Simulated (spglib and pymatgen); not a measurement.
## PmSe: a form to analyse

```
CELL_PARAMETERS angstrom
      0.00000     2.96054     2.96054
      2.96054     0.00000     2.96054
      2.96054     2.96054     0.00000
ATOMIC_POSITIONS crystal
  Pm 0.00000 0.00000 0.00000
  Se 0.50000 0.50000 0.50000
```

### Question
Compute the reciprocal basis b1, b2, b3 (a_i·b_j = 2π δ_ij).

### Answer
rows in 1/Å:
```
-1.0612   1.0612   1.0612
 1.0612  -1.0612   1.0612
 1.0612   1.0612  -1.0612
```

Zone volume 4.780 Å⁻³.

### Question
Reduce the Γ-centred 8×8×8 Monkhorst–Pack mesh by symmetry and time reversal: how many points are left?

### Answer
29 of 512.

### Question
Give a standard band path and its points in this reciprocal basis.

### Answer
This is not unique; one that fits is the path of Hinuma et al. (seekpath, lattice type cF2): Γ–X, X–U, K–Γ, Γ–L, L–W, W–X.

```tsv
point	k1	k2	k3
Γ	0.0000	0.0000	0.0000
X	0.5000	0.0000	0.5000
U	0.6250	0.2500	0.6250
K	0.3750	0.3750	0.7500
L	0.5000	0.5000	0.5000
W	0.5000	0.2500	0.7500
```

Coordinates from mp-1232234 of the Materials Project (computed, not measured). Analysis: spglib and pymatgen, 0.01 Å.
